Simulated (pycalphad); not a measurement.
CALPHAD calculation (pycalphad, COST 507 light-alloy database (1999)), 1 atm. The data set is of 1999 and partly superseded. Diffusion is slow at the low end, where real alloys seldom reach equilibrium.

Molar enthalpy of Cr-11.61Al (wt.%) in equilibrium (SER reference):

| T (°C) | H (kJ/mol) | phases |
|---|---|---|
| 2127 | 94.24 | LIQUID |
| 1977 | 87.29 | LIQUID |
| 1902 | 83.82 | LIQUID |
| 1827 | 74.09 | LIQUID + BCC_A2 |
| 1752 | 53.80 | BCC_A2 |
| 1677 | 50.07 | BCC_A2 |
| 1527 | 43.01 | BCC_A2 |
| 1377 | 36.46 | BCC_A2 |
| 1227 | 30.37 | BCC_A2 |
| 1077 | 24.70 | BCC_A2 |
| 927 | 19.38 | BCC_A2 |
| 777 | 14.38 | BCC_A2 |
| 627 | 9.62 | BCC_A2 |
| 477 | 5.15 | BCC_A2 |
| 327 | 0.94 | BCC_A2 |

Cooling from 1902 °C to 1752 °C, across the freezing range, releases 30.0 kJ/mol, or 639 J/g. The slope is 46 J/(mol K) in the liquid and 50 J/(mol K) just below the solidus, where it includes any heat of precipitation. Liquidus 1839 °C, solidus 1768 °C. Changes were sought between steps of 75 K, so a narrower field can be missed.

BCC_A2 is bcc.
